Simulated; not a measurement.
Input (B3LYP-D3(BJ)/def2-TZVP):

Input for the program:
```yaml
crystal:
  periodic: [false, false, false]
  atoms:
    - {symbol: Ge, position_ang: [-1.07623954, -0.33385823, 0.28248897]}
    - {symbol: F, position_ang: [-1.65312150, 1.36401441, -0.11715138]}
    - {symbol: Br, position_ang: [1.44717150, -0.01985350, -0.19308514]}
    - {symbol: H, position_ang: [-1.33324393, -0.89779389, -1.22730481]}
basis:
  gaussian:
    orbitals: def2-TZVP
hamiltonian:
  xc: b3lyp
  dispersion: d3bj
total_charge: -1
phonons: {temperatures: {t_min: 298.15, t_max: 298.15, t_step: 100}}
```

Output:

```
Functional definition: B3LYP
integrals: 0.06 GiB planned
1002 factors; their error is unknown
mean field: 0.56 GiB planned
mean field evaluation 1: about -129303.1460 eV, gradient 2.9e1 eV
mean field evaluation 2: about -129302.2638 eV, gradient 4.0e1 eV
mean field evaluation 4: about -129304.3860 eV, gradient 1.9e0 eV
mean field evaluation 8: about -129304.9610 eV, gradient 4.4e-2 eV
mean field -129304.96102568 eV, -4751.8696716432 hartree, gradient 6.5e-5 eV, S^2 0.000000; 0 other end points of the search recorded, 0 dependent functions left out
the calculation of the forces begins
reference -129304.96122018 eV, -4751.8696787910 hartree; 39, 39 occupied and 94, 94 virtual orbitals, 1002 factors
these checks for a lower state are left out or cut short: stability, starts, cluster_reference, orbital_swaps, neighbouring_geometries, increment
integrals: 0.06 GiB planned
1002 factors; their error is unknown
mean field: 0.56 GiB planned
mean field evaluation 16: about -129304.3909 eV, gradient 3.4e-1 eV
mean field -129304.96098854 eV, -4751.8696702785 hartree, gradient 2.2e-6 eV, S^2 0.000000; 0 other end points of the search recorded, 0 dependent functions left out
the calculation of the forces begins
reference -129304.96118307 eV, -4751.8696774271 hartree; 39, 39 occupied and 94, 94 virtual orbitals, 1002 factors
these checks for a lower state are left out or cut short: stability, starts, cluster_reference, orbital_swaps, neighbouring_geometries, increment
integrals: 0.06 GiB planned
1002 factors; their error is unknown
mean field: 0.56 GiB planned
mean field -129304.96101615 eV, -4751.8696712931 hartree, gradient 2.2e-6 eV, S^2 0.000000; 0 other end points of the search recorded, 0 dependent functions left out
the calculation of the forces begins
reference -129304.96121063 eV, -4751.8696784401 hartree; 39, 39 occupied and 94, 94 virtual orbitals, 1002 factors
these checks for a lower state are left out or cut short: stability, starts, cluster_reference, orbital_swaps, neighbouring_geometries, increment
integrals: 0.06 GiB planned
1002 factors; their error is unknown
mean field: 0.56 GiB planned
mean field evaluation 32: about -129304.9609 eV, gradient 3.3e-1 eV
mean field -129304.96096498 eV, -4751.8696694125 hartree, gradient 2.2e-6 eV, S^2 0.000000; 0 other end points of the search recorded, 0 dependent functions left out
the calculation of the forces begins
reference -129304.96115951 eV, -4751.8696765614 hartree; 39, 39 occupied and 94, 94 virtual orbitals, 1002 factors
these checks for a lower state are left out or cut short: stability, starts, cluster_reference, orbital_swaps, neighbouring_geometries, increment
integrals: 0.06 GiB planned
1002 factors; their error is unknown
mean field: 0.56 GiB planned
mean field -129304.96098255 eV, -4751.8696700582 hartree, gradient 2.2e-6 eV, S^2 0.000000; 0 other end points of the search recorded, 0 dependent functions left out
the calculation of the forces begins
reference -129304.96117702 eV, -4751.8696772049 hartree; 39, 39 occupied and 94, 94 virtual orbitals, 1002 factors
these checks for a lower state are left out or cut short: stability, starts, cluster_reference, orbital_swaps, neighbouring_geometries, increment
integrals: 0.06 GiB planned
1002 factors; their error is unknown
mean field: 0.56 GiB planned
mean field -129304.96096267 eV, -4751.8696693277 hartree, gradient 2.2e-6 eV, S^2 0.000000; 0 other end points of the search recorded, 0 dependent functions left out
the calculation of the forces begins
reference -129304.96115719 eV, -4751.8696764760 hartree; 39, 39 occupied and 94, 94 virtual orbitals, 1002 factors
these checks for a lower state are left out or cut short: stability, starts, cluster_reference, orbital_swaps, neighbouring_geometries, increment
integrals: 0.06 GiB planned
[...]
1002 factors; their error is unknown
mean field: 0.56 GiB planned
mean field -129304.96096282 eV, -4751.8696693331 hartree, gradient 2.2e-6 eV, S^2 0.000000; 0 other end points of the search recorded, 0 dependent functions left out
the calculation of the forces begins
reference -129304.96115732 eV, -4751.8696764810 hartree; 39, 39 occupied and 94, 94 virtual orbitals, 1002 factors
these checks for a lower state are left out or cut short: stability, starts, cluster_reference, orbital_swaps, neighbouring_geometries, increment
integrals: 0.06 GiB planned
1002 factors; their error is unknown
mean field: 0.56 GiB planned
mean field -129304.96102263 eV, -4751.8696715311 hartree, gradient 2.2e-6 eV, S^2 0.000000; 0 other end points of the search recorded, 0 dependent functions left out
the calculation of the forces begins
reference -129304.96121714 eV, -4751.8696786793 hartree; 39, 39 occupied and 94, 94 virtual orbitals, 1002 factors
these checks for a lower state are left out or cut short: stability, starts, cluster_reference, orbital_swaps, neighbouring_geometries, increment
integrals: 0.06 GiB planned
1002 factors; their error is unknown
mean field: 0.56 GiB planned
mean field evaluation 96: about -129304.9610 eV, gradient 5.6e-5 eV
mean field -129304.96101619 eV, -4751.8696712944 hartree, gradient 2.2e-6 eV, S^2 0.000000; 0 other end points of the search recorded, 0 dependent functions left out
the calculation of the forces begins
reference -129304.96121068 eV, -4751.8696784418 hartree; 39, 39 occupied and 94, 94 virtual orbitals, 1002 factors
these checks for a lower state are left out or cut short: stability, starts, cluster_reference, orbital_swaps, neighbouring_geometries, increment
integrals: 0.06 GiB planned
1002 factors; their error is unknown
mean field: 0.56 GiB planned
mean field -129304.96106880 eV, -4751.8696732278 hartree, gradient 2.2e-6 eV, S^2 0.000000; 0 other end points of the search recorded, 0 dependent functions left out
the calculation of the forces begins
reference -129304.96126331 eV, -4751.8696803761 hartree; 39, 39 occupied and 94, 94 virtual orbitals, 1002 factors
these checks for a lower state are left out or cut short: stability, starts, cluster_reference, orbital_swaps, neighbouring_geometries, increment
integrals: 0.06 GiB planned
1002 factors; their error is unknown
mean field: 0.56 GiB planned
mean field -129304.96095417 eV, -4751.8696690154 hartree, gradient 2.2e-6 eV, S^2 0.000000; 0 other end points of the search recorded, 0 dependent functions left out
the calculation of the forces begins
reference -129304.96114866 eV, -4751.8696761627 hartree; 39, 39 occupied and 94, 94 virtual orbitals, 1002 factors
these checks for a lower state are left out or cut short: stability, starts, cluster_reference, orbital_swaps, neighbouring_geometries, increment
integrals: 0.06 GiB planned
1002 factors; their error is unknown
mean field: 0.56 GiB planned
mean field -129304.96101945 eV, -4751.8696714142 hartree, gradient 2.2e-6 eV, S^2 0.000000; 0 other end points of the search recorded, 0 dependent functions left out
the calculation of the forces begins
reference -129304.96121394 eV, -4751.8696785618 hartree; 39, 39 occupied and 94, 94 virtual orbitals, 1002 factors
these checks for a lower state are left out or cut short: stability, starts, cluster_reference, orbital_swaps, neighbouring_geometries, increment
integrals: 0.06 GiB planned
1002 factors; their error is unknown
mean field: 0.56 GiB planned
mean field -129304.96102834 eV, -4751.8696717410 hartree, gradient 2.2e-6 eV, S^2 0.000000; 0 other end points of the search recorded, 0 dependent functions left out
the calculation of the forces begins
reference -129304.96122285 eV, -4751.8696788891 hartree; 39, 39 occupied and 94, 94 virtual orbitals, 1002 factors
these checks for a lower state are left out or cut short: stability, starts, cluster_reference, orbital_swaps, neighbouring_geometries, increment
integrals: 0.06 GiB planned
1002 factors; their error is unknown
mean field: 0.56 GiB planned
mean field evaluation 128: about -129304.3910 eV, gradient 3.3e-1 eV
mean field -129304.96102828 eV, -4751.8696717389 hartree, gradient 2.2e-6 eV, S^2 0.000000; 0 other end points of the search recorded, 0 dependent functions left out
the calculation of the forces begins
reference -129304.96122280 eV, -4751.8696788872 hartree; 39, 39 occupied and 94, 94 virtual orbitals, 1002 factors
these checks for a lower state are left out or cut short: stability, starts, cluster_reference, orbital_swaps, neighbouring_geometries, increment
integrals: 0.06 GiB planned
1002 factors; their error is unknown
mean field: 0.56 GiB planned
mean field -129304.96101913 eV, -4751.8696714024 hartree, gradient 2.2e-6 eV, S^2 0.000000; 0 other end points of the search recorded, 0 dependent functions left out
the calculation of the forces begins
reference -129304.96121362 eV, -4751.8696785498 hartree; 39, 39 occupied and 94, 94 virtual orbitals, 1002 factors
these checks for a lower state are left out or cut short: stability, starts, cluster_reference, orbital_swaps, neighbouring_geometries, increment
integrals: 0.06 GiB planned
1002 factors; their error is unknown
mean field: 0.56 GiB planned
mean field -129304.96100531 eV, -4751.8696708947 hartree, gradient 2.2e-6 eV, S^2 0.000000; 0 other end points of the search recorded, 0 dependent functions left out
the calculation of the forces begins
reference -129304.96119979 eV, -4751.8696780418 hartree; 39, 39 occupied and 94, 94 virtual orbitals, 1002 factors
these checks for a lower state are left out or cut short: stability, starts, cluster_reference, orbital_swaps, neighbouring_geometries, increment
integrals: 0.06 GiB planned
1002 factors; their error is unknown
mean field: 0.56 GiB planned
mean field -129304.96103678 eV, -4751.8696720512 hartree, gradient 2.2e-6 eV, S^2 0.000000; 0 other end points of the search recorded, 0 dependent functions left out
the calculation of the forces begins
reference -129304.96123130 eV, -4751.8696791998 hartree; 39, 39 occupied and 94, 94 virtual orbitals, 1002 factors
these checks for a lower state are left out or cut short: stability, starts, cluster_reference, orbital_swaps, neighbouring_geometries, increment
integrals: 0.06 GiB planned
1002 factors; their error is unknown
mean field: 0.56 GiB planned
mean field evaluation 160: about -129304.9610 eV, gradient 7.5e-4 eV
mean field -129304.96101246 eV, -4751.8696711575 hartree, gradient 2.2e-6 eV, S^2 0.000000; 0 other end points of the search recorded, 0 dependent functions left out
the calculation of the forces begins
reference -129304.96120694 eV, -4751.8696783044 hartree; 39, 39 occupied and 94, 94 virtual orbitals, 1002 factors
these checks for a lower state are left out or cut short: stability, starts, cluster_reference, orbital_swaps, neighbouring_geometries, increment
integrals: 0.06 GiB planned
1002 factors; their error is unknown
mean field: 0.56 GiB planned
mean field -129304.96102227 eV, -4751.8696715179 hartree, gradient 2.2e-6 eV, S^2 0.000000; 0 other end points of the search recorded, 0 dependent functions left out
the calculation of the forces begins
reference -129304.96121680 eV, -4751.8696786666 hartree; 39, 39 occupied and 94, 94 virtual orbitals, 1002 factors
these checks for a lower state are left out or cut short: stability, starts, cluster_reference, orbital_swaps, neighbouring_geometries, increment
integrals: 0.06 GiB planned
1002 factors; their error is unknown
mean field: 0.56 GiB planned
mean field -129304.96100345 eV, -4751.8696708265 hartree, gradient 2.2e-6 eV, S^2 0.000000; 0 other end points of the search recorded, 0 dependent functions left out
the calculation of the forces begins
reference -129304.96119792 eV, -4751.8696779731 hartree; 39, 39 occupied and 94, 94 virtual orbitals, 1002 factors
these checks for a lower state are left out or cut short: stability, starts, cluster_reference, orbital_swaps, neighbouring_geometries, increment
integrals: 0.06 GiB planned
1002 factors; their error is unknown
mean field: 0.56 GiB planned
mean field -129304.96098753 eV, -4751.8696702413 hartree, gradient 2.2e-6 eV, S^2 0.000000; 0 other end points of the search recorded, 0 dependent functions left out
the calculation of the forces begins
reference -129304.96118207 eV, -4751.8696773904 hartree; 39, 39 occupied and 94, 94 virtual orbitals, 1002 factors
Total energy: -129305.10607149 eV, -4751.8750019784 hartree
Atom 0 at    -1.076240    -0.333858     0.282489 Å, force    -0.000885    -0.000782     0.000259 eV/Å
Atom 1 at    -1.653121     1.364014    -0.117151 Å, force     0.000041     0.000872     0.000042 eV/Å
Atom 2 at     1.447172    -0.019853    -0.193085 Å, force     0.000267     0.000110    -0.000384 eV/Å
Atom 3 at    -1.333244    -0.897794    -1.227305 Å, force     0.000577    -0.000201     0.000083 eV/Å
Dipole moment:     0.038136    -0.263801     0.179027 e Å
Vibrations: 126.90 197.86 540.36 597.46 716.72 1715.13 cm⁻¹, zero-point energy 0.241424 eV
```

It need not be the lowest isomer of its formula. Whether it binds its extra electron was not tested at this geometry.
